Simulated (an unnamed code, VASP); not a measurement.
## Cross-check of AsPb between VASP and the unnamed code

Aim: how closely do two programs agree when they are given the same cell, functional and k mesh? The cell is invented: As first built, before any earlier steps moved the atoms: it takes the GeSb structure with all of its atoms replaced by other elements, volume scaled by an estimate. It may not be a known or stable phase. The cell comes out of the VASP series on this material, whose earlier steps may have relaxed, scaled or displaced it; both programs get it as it stands.

Method: plane waves, with VASP 6.6.1 beside it; band structure at PBE, spin-orbit coupling and band structure at r2SCAN, spin-orbit coupling, in the unnamed code.

### 1. Set-up

It takes space group P4/mmm (No. 123, tetragonal). Conventional cell: a = 3.018 Å, b = 3.018 Å, c = 6.085 Å, α = 90.00°, β = 90.00°, γ = 90.00°. Pb has 4 Pb at 3.02 Å and 2 As at 3.04 Å nearest. As has 4 As at 3.02 Å and 2 Pb at 3.04 Å nearest. As first built, before any earlier steps moved the atoms: sites of the GeSb structure (space group 123) filled with other elements, volume scaled by an estimate. Farther neighbours are not listed.

### 2. The unnamed code: band structure, PBE, spin-orbit coupling

The unnamed code runs on its fully relativistic PAW (standard-fr) files.

Levels along a path test the potential and the projectors away from the mesh points.

Contents of input.yaml:

```yaml
crystal:
  lattice:
    - [3.0184783756, 0.0, 0.0]
    - [0.0, 3.0184783756, 0.0]
    - [0.0, 0.0, 6.085101376]
  atoms:
    - { symbol: Pb, position: [0.0, 0.0, 0.0] }
    - { symbol: As, position: [0.0, 0.0, 0.5] }
hamiltonian:
  xc: pbe
  pseudopotentials: { kind: paw_fr }
magnetization:
  noncollinear: true
  spin_orbit: true
kpoints:
  mp_grid: { grid: [5, 5, 3] }
  band_path:
    path:
      - [0.0, 0.0, 0.0]
      - [0.0, 0.13333, 0.0]
      - [0.0, 0.3, 0.0]
      - [0.0, 0.46667, 0.0]
      - [0.1, 0.5, 0.0]
      - [0.26667, 0.5, 0.0]
      - [0.43333, 0.5, 0.0]
      - [0.43333, 0.43333, 0.0]
      - [0.26667, 0.26667, 0.0]
      - [0.1, 0.1, 0.0]
      - [0.0, 0.0, 0.03333]
      - [0.0, 0.0, 0.2]
      - [0.0, 0.0, 0.36667]
      - [0.0, 0.0, 0.5]
      - [0.0, 0.16667, 0.5]
      - [0.0, 0.3, 0.5]
      - [0.0, 0.46667, 0.5]
      - [0.1, 0.5, 0.5]
      - [0.26667, 0.5, 0.5]
      - [0.43333, 0.5, 0.5]
      - [0.43333, 0.43333, 0.5]
      - [0.26667, 0.26667, 0.5]
      - [0.1, 0.1, 0.5]
      - [0.0, 0.5, 0.03333]
      - [0.0, 0.5, 0.2]
      - [0.0, 0.5, 0.36667]
      - [0.5, 0.5, 0.0]
      - [0.5, 0.5, 0.16667]
      - [0.5, 0.5, 0.33333]
      - [0.5, 0.5, 0.5]
    npoints: 1
scf:
  occupations: { method: gaussian, width: 0.02 }
  n_extra_bands: 14
output:
  forces: true
  stress: true
  eigenvalues: true
```

Command:

```bash
$ dft run input.yaml --threads 2 --pin off --max-ram 4608MiB --backend cpu --events-out ev --progress --plain --runs-dir out
```

Numbers of over 12 decimals in the logs are rounded to 6 here.

Output:

```text
scf.n_extra_bands = 14 over 29 filled bands (N_el = 29.0): the run solves 43 bands
Engine: dft, x86_64-unknown-linux-gnu
Pseudopotentials: kind: paw_fr
Pseudopotential: Pb, paw_fr, valence charge 14, recommended cutoff 420 eV (normal), Pb.paw#standard-fr
Pseudopotential: As, paw_fr, valence charge 15, recommended cutoff 420 eV (normal), As.paw#standard-fr
Functional definition: PBE
  parameter kappa = 0.804
  parameter beta = 0.066725
  exchange = pbe_x(kappa = kappa, mu = beta*pi^2/3)
  correlation = pbe_c(beta = beta)
non-collinear run that drives no moment, with spin-orbit: no starting moment large enough to seed its density (crystal.atoms[].spin), no starting occupations that ask for one, no magnetisation constraint and no magnetic field, so the semilocal B_xc is pinned to zero
Crystal: 2 atoms, lattice volume = 55.443 Å³
Basis set: ecut = 420 eV, 1069 PW (Γ), exchange–correlation on 48×48×90 points (8 copies of the dense FFT grid, shifted against one another)
Bands: 43, of which v1, the nominal top of the filled ones, is band 29 counted from 1 (28 counted from 0)
Symmetry: 16 space group operations + 16 with time reversal
Magnetic group: BNS 123.340 (UNI 1000), of the structure as read, at distance tolerance 3.8e-5 Å
k-points: 12 of 75
Projection manifold: j_resolved (fully-relativistic pseudo-atomic orbitals)
Non-local potential: Pb, projectors of the file, l = 0: 2, l = 1: 4, l = 2: 4, l = 3: 4
Non-local potential: As, projectors of the file, l = 0: 2, l = 1: 4, l = 2: 6, l = 3: 2
PAW form: soft (Blöchl's): semilocal exchange-correlation on the pseudo side does not see the compensation charge
PAW one-centre angular grid: Pb, 590 points (default); XC on 96 Gauss nodes
PAW one-centre angular grid: As, 590 points (default); XC on 64 Gauss nodes
Initial density: superposition of atomic densities (chi_scale 0.1, normalization cell, long waves kept (reshape's long-wave potential 0.04 eV rms))
Initial wavefunctions: pseudopotential atomic-orbital guess
Functional: x = pbe(κ = 0.804, μ = 0.219515), c = pbe(β = 0.066725)
SCF iter   1: F=—  HF=-16800.760586 eV  |F-HF|=—  |Δ(HF+E_count)|=         —  Δρ=1.64e-2  dr2=3.70e-1  dr2_m=0.00e0 (ungated)  ethr=3.10e-3  |M|=0.00e0 ∫|m|=0.00e0 μB  |m|>n=0.0e0 m-floor=0.0e0 τ_xc=0.0e0  β_m=0.30  ⟨swp⟩=8.9  Hψ=2941  notcnv=0  defer=25
preconditioner: auto → none  [insulator: Δε(μ)=0.127 eV  Ē_g=17.085 eV  σ=0.020 eV  W_gap=0.94  n_scr=16 (ndim 8)  ℏωp=21.7 eV  f_vac=0.000  D(μ)=1.86/eV (n_scr^D=16)  ε∞_Penn≈2.6]
SCF iter   2: F=—  HF=-16800.671124 eV  |F-HF|=—  |Δ(HF+E_count)|=   8.95e-2  Δρ=9.77e-3  dr2=5.76e-2  dr2_m=0.00e0 (ungated)  ethr=1.28e-3  |M|=0.00e0 ∫|m|=0.00e0 μB  |m|>n=0.0e0 m-floor=0.0e0 τ_xc=0.0e0  β_m=0.29  ⟨swp⟩=2.9  Hψ=731  notcnv=0  defer=96
SCF iter   3: F=—  HF=-16800.672975 eV  |F-HF|=—  |Δ(HF+E_count)|=   1.85e-3  Δρ=6.28e-3  dr2=2.43e-2  dr2_m=0.00e0 (ungated)  ethr=1.99e-4  |M|=0.00e0 ∫|m|=0.00e0 μB  |m|>n=0.0e0 m-floor=0.0e0 τ_xc=0.0e0  β_m=0.38  ⟨swp⟩=2.0  Hψ=502  notcnv=0  defer=96
SCF iter   4: F=—  HF=-16800.674321 eV  |F-HF|=—  |Δ(HF+E_count)|=   1.35e-3  Δρ=3.41e-3  dr2=1.08e-2  dr2_m=0.00e0 (ungated)  ethr=8.37e-5  |M|=0.00e0 ∫|m|=0.00e0 μB  |m|>n=0.0e0 m-floor=0.0e0 τ_xc=0.0e0  β_m=0.44  ⟨swp⟩=3.0  Hψ=607  notcnv=0  defer=96
SCF iter   5: F=—  HF=-16800.674946 eV  |F-HF|=—  |Δ(HF+E_count)|=   6.24e-4  Δρ=8.26e-4  dr2=1.53e-3  dr2_m=0.00e0 (ungated)  ethr=3.73e-5  |M|=0.00e0 ∫|m|=0.00e0 μB  |m|>n=0.0e0 m-floor=0.0e0 τ_xc=0.0e0  β_m=0.39  ⟨swp⟩=2.1  Hψ=562  notcnv=0  defer=94
SCF iter   6: F=—  HF=-16800.674934 eV  |F-HF|=—  |Δ(HF+E_count)|=   1.14e-5  Δρ=5.19e-4  dr2=9.55e-4  dr2_m=0.00e0 (ungated)  ethr=5.26e-6  |M|=0.00e0 ∫|m|=0.00e0 μB  |m|>n=0.0e0 m-floor=0.0e0 τ_xc=0.0e0  β_m=0.70  ⟨swp⟩=1.0  Hψ=435  notcnv=0  defer=94
SCF iter   7: F=—  HF=-16800.674807 eV  |F-HF|=—  |Δ(HF+E_count)|=   1.27e-4  Δρ=9.51e-5  dr2=2.54e-5  dr2_m=0.00e0 (ungated)  ethr=3.29e-6  |M|=0.00e0 ∫|m|=0.00e0 μB  |m|>n=0.0e0 m-floor=0.0e0 τ_xc=0.0e0  β_m=0.64  ⟨swp⟩=1.1  Hψ=422  notcnv=0  defer=94
SCF iter   8: F=—  HF=-16800.674808 eV  |F-HF|=—  |Δ(HF+E_count)|=   3.87e-7  Δρ=1.59e-5  dr2=4.71e-7  dr2_m=0.00e0 (ungated)  ethr=8.76e-8  |M|=0.00e0 ∫|m|=0.00e0 μB  |m|>n=0.0e0 m-floor=0.0e0 τ_xc=0.0e0  β_m=0.82  ⟨swp⟩=1.8  Hψ=507  notcnv=0  defer=94
SCF iter   9: F=-16800.674808 eV  HF=-16800.674808 eV  |F-HF|=3.63e-8  |Δ(HF+E_count)|=   1.25e-8  Δρ=4.38e-6  dr2=3.94e-8  dr2_m=0.00e0 (ungated)  ethr=3.45e-10  |M|=0.00e0 ∫|m|=0.00e0 μB  |m|>n=0.0e0 m-floor=0.0e0 τ_xc=0.0e0  ⟨swp⟩=14.0  Hψ=2885  notcnv=0
SCF 1 converged in 9 iterations: F = -16800.674808 eV  dr2 = 3.94e-8
  greatest PAW one-centre occupation: 0.999 electrons in one spin orbital (limit 2), on the As atom at site 1 (counted from 0), in its partial waves of l = 2
NSCF: frozen V_eff on 30 k-points
SCF converged after 9 iterations
Magnetization: |M| = 0.0000 μB,  M = (+0.0000, +0.0000, +0.0000) μB
Absolute magnetization: 0.0000 μB (∫|m|)
  site 0: m = (+0.0000, +0.0000, +0.0000) μB, |m| = 0.0000 μB  (R = 1.25 Å)
  site 1: m = (+0.0000, +0.0000, +0.0000) μB, |m| = 0.0000 μB  (R = 1.25 Å)
Free energy (F): -16800.674808 eV
Harris-Foulkes:  -16800.674808 eV  (|F-HF|=3.63e-8)
Internal energy: -16800.674055 eV  (E = F + TS)
E sigma→0 (E₀):  -16800.674432 eV
Entropy (-TS):   -0.000752 eV (-0.376 meV/atom)
Fermi energy:    9.397340 eV
--- Per-component energies (eV) ---
  E_band       = -298.119677
  E_kinetic    = 391.923381
  E_local      = -2851.557051  (includes V_loc(G=0)·N_el)
  E_nonlocal   = -319.907273
  E_hartree    = 1398.582546
  E_xc         = -298.939701
  E_vxc        = -210.464818  (∫ρ·V_xc dr)
  E_paw        = -12281.667491  (= ΣΔE_a)
  E_vpaw       = -105.279619  (= ΣTr[D̂ρ^β])
  E_aug_tail   = 0.000056  (compensation charges beyond the density's cutoff)
  E_ewald      = -2839.108522
  E_smearing   = -0.000752  (= −TS)
  E_closure    = 0.000000  (closes the sum)
  Σ components = -16800.674808   (vs F -16800.674808, Δ=0.00e0)
--- Forces (eV/Å), atoms counted from 1 ---
  atom   1  Pb     0.00000000     0.00000000     0.00000000
  atom   2  As    -0.00000000     0.00000000     0.00000000
  max |Σ_I F_I| component: 6.15e-24 eV/Å
--- Stress (GPa, compression-positive) ---
        0.281918       0.000000       0.000000
        0.000000       0.281918       0.000000
        0.000000       0.000000       0.760695
  P = ⅓ Tr σ = 0.4415 GPa (4.415 kbar)
--- Band table (eV; the first three rows and the last of 12) ---
  k-point 0: bands = [... 25 lower, 4.6144, 12.3035, 12.3035, 12.7520, 12.7520, 13.3075, 13.3075, 16.2461, ... 10 higher]
  k-point 1: bands = [... 25 lower, 6.4727, 10.2587, 10.2587, 12.5466, 12.5466, 12.8415, 12.8415, 15.7739, ... 10 higher]
  k-point 2: bands = [... 25 lower, 5.1897, 9.0298, 9.0298, 12.3012, 12.3012, 12.9884, 12.9884, 14.0501, ... 10 higher]
  k-point 11: bands = [... 25 lower, 7.0660, 7.3063, 7.3063, 8.4732, 8.4732, 9.7570, 9.7570, 10.4698, ... 10 higher]
```

Wall time 7.3 s (2 threads of Intel Xeon Platinum 8375C at 2.90GHz (Ice Lake), shared host); peak memory 0.56 GiB; 13 s of CPU time.

In the SCF lines HF is the Harris–Foulkes energy and dr2 the Hartree energy of the density residual, in eV; the loop may stop once dr2 is under the threshold and the program's other checks hold. Hψ counts applications of the Hamiltonian.

### 3. VASP: band structure, PBE, spin-orbit coupling

The same cell, functional, mesh and smearing now go to VASP, with its own data sets and cutoff.

Lines of VASP's logs that name or quote its potential files are left out.

Contents of INCAR:

```
SYSTEM = AsPb
PREC = Accurate
ENCUT = 400
EDIFF = 1E-06
NELM = 100
ISMEAR = 0
SIGMA = 0.02
LREAL = .FALSE.
ALGO = Normal
GGA = PE
LNONCOLLINEAR = .TRUE.
MAGMOM = 0 0 0 0 0 0
NBANDS = 30
GGA_COMPAT = .FALSE.
LASPH = .TRUE.
LSORBIT = .TRUE.
LORBIT = 11
LWAVE = .FALSE.
LCHARG = .FALSE.
KPAR = 4
```

Contents of POSCAR:

```
AsPb
1.0
    3.0184783756      0.0000000000      0.0000000000
    0.0000000000      3.0184783756      0.0000000000
    0.0000000000      0.0000000000      6.0851013760
Pb As
1 1
Direct
    0.0000000000      0.0000000000      0.0000000000
    0.0000000000      0.0000000000      0.5000000000
```

Contents of KPOINTS:

```
Automatic mesh
0
Gamma
5 5 3
0 0 0
```

Contents of KPOINTS_OPT:

```
Line mode
16
Line-mode
Reciprocal
  0.00000000   0.00000000   0.00000000 GAMMA
  0.00000000   0.50000000   0.00000000 X

  0.00000000   0.50000000   0.00000000 X
  0.50000000   0.50000000   0.00000000 M

  0.50000000   0.50000000   0.00000000 M
  0.00000000   0.00000000   0.00000000 GAMMA

  0.00000000   0.00000000   0.00000000 GAMMA
  0.00000000   0.00000000   0.50000000 Z

  0.00000000   0.00000000   0.50000000 Z
  0.00000000   0.50000000   0.50000000 R

  0.00000000   0.50000000   0.50000000 R
  0.50000000   0.50000000   0.50000000 A

  0.50000000   0.50000000   0.50000000 A
  0.00000000   0.00000000   0.50000000 Z

  0.00000000   0.50000000   0.00000000 X
  0.00000000   0.50000000   0.50000000 R

  0.50000000   0.50000000   0.00000000 M
  0.50000000   0.50000000   0.50000000 A
```

PAW data sets: Pb_d and As (PBE family, release 64).

Command:

```bash
$ mpirun -np 4 vasp_ncl
```

Output:

```text
[banner, memory and clock lines left out]
running    4 mpi-ranks, on    1 nodes
 distrk:  each k-point on    1 cores,    4 groups
 distr:  one band on    1 cores,    1 groups

 POSCAR found type information on POSCAR PbAs
 POSCAR found :  2 types and       2 ions
 LDA part: xc-table for (Slater+PW92), standard interpolation
 POSCAR, INCAR and KPOINTS ok, starting setup
 FFT: planning ... GRIDC
 FFT: planning ... GRID_SOFT
 FFT: planning ... GRID
 WAVECAR not read
 entering main loop
       N       E                     dE             d eps       ncg     rms          rms(c)
DAV:   1     0.173021098047E+03    0.17302E+03   -0.74210E+03   720   0.108E+03
DAV:   2     0.725702680236E+01   -0.16576E+03   -0.15966E+03   738   0.330E+02
DAV:   3    -0.756473986518E+01   -0.14822E+02   -0.14553E+02   970   0.119E+02
DAV:   4    -0.807796718228E+01   -0.51323E+00   -0.51234E+00   886   0.247E+01
DAV:   5    -0.810189941608E+01   -0.23932E-01   -0.23930E-01  1080   0.503E+00    0.154E+00
DAV:   6    -0.809290726150E+01    0.89922E-02   -0.17976E-02   978   0.170E+00    0.881E-01
DAV:   7    -0.809043044558E+01    0.24768E-02   -0.11778E-02  1016   0.138E+00    0.394E-01
DAV:   8    -0.809072498204E+01   -0.29454E-03   -0.28391E-03   938   0.419E-01    0.102E-01
DAV:   9    -0.809080966857E+01   -0.84687E-04   -0.34386E-04  1000   0.225E-01    0.511E-02
DAV:  10    -0.809087041341E+01   -0.60745E-04   -0.11158E-04   868   0.147E-01    0.191E-02
DAV:  11    -0.809087935225E+01   -0.89388E-05   -0.21616E-05   874   0.634E-02    0.595E-03
DAV:  12    -0.809087911007E+01    0.24218E-06   -0.19676E-06   786   0.181E-02
   1 F= -.80908791E+01 E0= -.80905744E+01  d E =-.609352E-03  mag=    -0.0000     0.0000    -0.0000
 Start KPOINTS_OPT (optional k-point list driver)
k-point batch [1-12\144]
       N       E                     dE             ncg
DAV:   1     0.842653353359E+03   -0.62526E+03      720
DAV:   2    -0.116942132513E+04   -0.20121E+04      732
DAV:   3    -0.135532013109E+04   -0.18590E+03      974
DAV:   4    -0.136181760598E+04   -0.64975E+01      864
DAV:   5    -0.136208467303E+04   -0.26707E+00     1128
DAV:   6    -0.136208827814E+04   -0.36051E-02      888
DAV:   7    -0.136208837191E+04   -0.93774E-04     1122
DAV:   8    -0.136208837302E+04   -0.11142E-05      820
DAV:   9    -0.136208837309E+04   -0.61398E-07      642
[...]
k-point batch [133-144\144]
       N       E                     dE             ncg
DAV:   1     0.974084511151E+03   -0.83577E+04      720
DAV:   2    -0.102828709737E+04   -0.20024E+04      738
DAV:   3    -0.120819594359E+04   -0.17991E+03      944
DAV:   4    -0.121471724278E+04   -0.65213E+01      876
DAV:   5    -0.121498629240E+04   -0.26905E+00     1026
DAV:   6    -0.121498923280E+04   -0.29404E-02      898
DAV:   7    -0.121498931468E+04   -0.81875E-04     1064
DAV:   8    -0.121498931543E+04   -0.74850E-06      748
```

From OUTCAR (step 3):

```text
ion  position               nearest neighbor table
   1  0.000  0.000  0.000-   2 3.04   2 3.04
   2  0.000  0.000  0.500-   1 3.04   1 3.04

  LATTYP: Found a simple tetragonal cell.
 ALAT       =     3.0184783756
 C/A-ratio  =     2.0159499651

 Subroutine GETGRP returns: Found 16 space group operations
 (whereof 16 operations were pure point group operations)

The static configuration has the point symmetry D_4h.

 Found     12 irreducible k-points:

   k-points           NKPTS =     12   k-points in BZ     NKDIM =     12   number of bands    NBANDS=     30

   dimension x,y,z NGX =    20 NGY =   20 NGZ =   40
   dimension x,y,z NGXF=    40 NGYF=   40 NGZF=   80

   ENCUT  =  400.0 eV  29.40 Ry    5.42 a.u.   4.92  4.92  9.92*2*pi/ulx,y,z

   NELECT =      19.0000    total number of electrons

 k-points in reciprocal lattice and weights: Automatic mesh
   0.00000000  0.00000000  0.00000000       0.013
   0.20000000  0.00000000  0.00000000       0.053
   0.40000000  0.00000000  0.00000000       0.053
   0.20000000  0.20000000  0.00000000       0.053
   0.40000000  0.20000000  0.00000000       0.107
   0.40000000  0.40000000  0.00000000       0.053
   0.00000000  0.00000000  0.33333333       0.027
   0.20000000  0.00000000  0.33333333       0.107
   0.40000000  0.00000000  0.33333333       0.107
   0.20000000  0.20000000  0.33333333       0.107
   0.40000000  0.20000000  0.33333333       0.213
   0.40000000  0.40000000  0.33333333       0.107

 average (electrostatic) potential at core
       1 -91.7650       2 -49.6801

 E-fermi :   5.3685

 k-point     1 :       0.0000    0.0000    0.0000
  band No.  band energies     occupation
    ...
     12      -7.1683      1.00000
     13      -4.4854      1.00000
     14      -4.4854      1.00000
     15       0.5681      1.00000
     16       0.5681      1.00000
     17       8.2875      0.00000
     18       8.2875      0.00000
     19       8.7142      0.00000
     20       8.7142      0.00000
     21       9.2972      0.00000
    ...

 k-point     2 :       0.2000    0.0000    0.0000
  band No.  band energies     occupation
    ...
     14      -3.8948      1.00000
     15       1.1450      1.00000
     16       1.1450      1.00000
     17       4.9909      1.00000
     18       4.9909      1.00000
     19       8.3024      0.00000
     20       8.3024      0.00000
     21       8.9486      0.00000
     22       8.9486      0.00000
     23       9.9959      0.00000
    ...

 k-point     3 :       0.4000    0.0000    0.0000
  band No.  band energies     occupation
    ...
     16       1.2478      1.00000
     17       2.3516      1.00000
     18       2.3516      1.00000
     19       3.7247      1.00000
     20       3.7247      1.00000
     21       9.4736      0.00000
     22       9.4736      0.00000
     23       9.7333      0.00000
     24       9.7333      0.00000
     25      11.3960      0.00000
    ...

  Total        0.1425709      0.1425709      0.2130139      0.0000000     -0.0000000      0.0000000
  in kB        4.1200017      4.1200017      6.1556579      0.0000000     -0.0000000      0.0000000
  external PRESSURE =       4.7985538 kB  Pullay stress =       0.0000000 kB

  energy-cutoff  :      400.00
  volume of cell :       55.44
      direct lattice vectors                 reciprocal lattice vectors
     3.018478376  0.000000000  0.000000000     0.331292749  0.000000000  0.000000000
     0.000000000  3.018478376  0.000000000     0.000000000  0.331292749  0.000000000
     0.000000000  0.000000000  6.085101376     0.000000000  0.000000000  0.164335800

 POSITION                                       TOTAL-FORCE (eV/Angst)
 -----------------------------------------------------------------------------------
      0.00000      0.00000      0.00000         0.000000      0.000000      0.000000
      0.00000      0.00000      3.04255         0.000000      0.000000      0.000000
 -----------------------------------------------------------------------------------
    total drift:                                0.000000      0.000000     -0.000000

  FREE ENERGIE OF THE ION-ELECTRON SYSTEM (eV)
  ---------------------------------------------------
  free  energy   TOTEN  =        -8.0908791101 eV

  energy  without entropy=       -8.0902697578  energy(sigma->0) =       -8.09057443

 Spin-Orbit-Coupling matrix elements
 Ion:    1  E_soc:     -1.1813513
 Ion:    2  E_soc:     -0.0426601

 total charge
# of ion       s       p       d       tot
------------------------------------------
    1        1.363   0.868   9.822  12.052
    2        1.308   1.251   0.022   2.581
--------------------------------------------------
tot          2.671   2.119   9.843  14.633

 magnetization (x)
# of ion       s       p       d       tot
------------------------------------------
    1        0.000   0.000   0.000   0.000
    2        0.000   0.000   0.000   0.000
--------------------------------------------------
tot          0.000   0.000   0.000   0.000

 magnetization (y)
# of ion       s       p       d       tot
------------------------------------------
    1        0.000   0.000   0.000   0.000
    2        0.000   0.000   0.000   0.000
--------------------------------------------------
tot          0.000   0.000   0.000   0.000

 magnetization (z)
# of ion       s       p       d       tot
------------------------------------------
    1        0.000   0.000   0.000   0.000
    2        0.000   0.000  -0.000  -0.000
--------------------------------------------------
tot          0.000   0.000  -0.000   0.000

[... 3 further parts left out ...]
```

The run ends at a pressure of 0.48 GPa.

### 4. Side by side

Known differences besides the PAW data sets themselves: spin-orbit coupling enters by fully relativistic files in the unnamed code and inside the spheres in VASP; the data sets hold 29 valence electrons in the unnamed code (fully relativistic PAW (standard-fr) files) and 19 in VASP; the cutoff is 420 eV in the unnamed code and 400 eV in VASP. Total energies have different zeros and are not compared.

Compared:

| quantity | unnamed code | VASP | difference |
| --- | --- | --- | --- |
| pressure (GPa) | 0.44 | 0.48 | -0.04 |

Levels from 3 eV below to 2 eV above the Fermi level differ by 33 meV r.m.s. and 73 meV at most; each VASP level is matched to the nearest of the unnamed code, which flatters the figure a little. The unnamed code's pressure holds a Pulay correction of 0.02 GPa; VASP's holds none.

(Part 1 of 2 ends here.)

[Lines on the potential files, build, host, timing and source positions are cut from VASP's logs without a mark.]

[Logs are printed without paths, hosts, clocks, repeated set-up lines and the standing remarks that a program may print on its own settings, such as how far it seeks lower states.]

[Hosts, paths, dates, database ids (printed as entryN), source tags and the programs' standing remarks are cut or masked in the printed files.]
